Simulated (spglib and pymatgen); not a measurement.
Space group P4/mbm (No. 127); a = b = 7.2286 Å, c = 3.6526 Å, α = β = γ = 90.00°

| atom | site | symmetry | x | y | z |
|---|---|---|---|---|---|
| Tm | 4h | m.2m | 0.1702 | 0.3298 | 0.5000 |
| Mg | 2a | 4/m.. | 0.0000 | 0.0000 | 0.0000 |
| Ni | 4g | m.2m | 0.3783 | 0.1217 | 0.0000 |

All Mg atoms are moved by 0.15 Å along [110], the rest is kept.

### Question
Give the symmetry of the changed crystal and its independent sites.

### Answer
Orthorhombic, point group mm2 (order 4, from 16), Pearson symbol oS20. (No energy is implied.) Sites in one of the equivalent settings:

Space group Amm2 (No. 38); a = 3.653 Å, b = c = 10.223 Å, α = β = γ = 90.00°

| atom | site | symmetry | x | y | z |
|---|---|---|---|---|---|
| Tm | 2b | mm2 | 0.5000 | 0.5000 | 0.6702 |
| Tm | 2b | mm2 | 0.5000 | 0.5000 | 0.3298 |
| Tm | 4e | m.. | 0.5000 | 0.1702 | 0.5000 |
| Mg | 4d | m.. | 0.0000 | 0.2500 | 0.2647 |
| Ni | 2a | mm2 | 0.0000 | 0.0000 | 0.6217 |
| Ni | 2a | mm2 | 0.0000 | 0.0000 | 0.3783 |
| Ni | 4d | m.. | 0.0000 | 0.1217 | 0.0000 |

Structure: Materials Project mp-1206769, relaxed with DFT. Analysis: spglib and pymatgen, 0.01 Å.
